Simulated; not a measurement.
Job for the program: R-RI-MP2/cc-pVQZ on CH5GaO2 (SMILES C[O][GaH][OH]). Files ending in .json are basis or fitting sets from the Basis Set Exchange. The run froze 17 orbitals, filled d shells among them.

Input for the program:
```yaml
crystal:
  periodic: [false, false, false]
  atoms:
    - {symbol: C, position_ang: [-1.50795353, 0.28134049, -0.11848107]}
    - {symbol: O, position_ang: [-0.68409224, -0.87457728, -0.07841024]}
    - {symbol: Ga, position_ang: [1.09115046, -0.82060257, -0.18609599]}
    - {symbol: O, position_ang: [1.71954470, 0.85565737, -0.35135934]}
    - {symbol: H, position_ang: [-0.93625808, 1.20675681, -0.23019043]}
    - {symbol: H, position_ang: [-2.20435907, 0.20019196, -0.95804565]}
    - {symbol: H, position_ang: [-2.09074050, 0.34305937, 0.80513170]}
    - {symbol: H, position_ang: [1.93595604, -2.11488304, -0.13637873]}
    - {symbol: H, position_ang: [2.67675221, 0.92305689, -0.41233542]}
basis:
  gaussian:
    orbitals: cc-pVQZ
    fitting: {mean_field: def2-universal-JKFIT, correlation: cc-pVQZ-RIFIT.json}
magnetization: {spin_polarized: false}
correlation: {method: mp2, electrons: outside_noble_gas}
scf: {lower_state_search: off}
```

Question: Predict the final total energy.

Answer: -2114.7252 hartree.

Question: How many basis functions does it have, and what does it roughly cost on one machine?

Answer: 383 functions; very roughly 5 core-seconds.
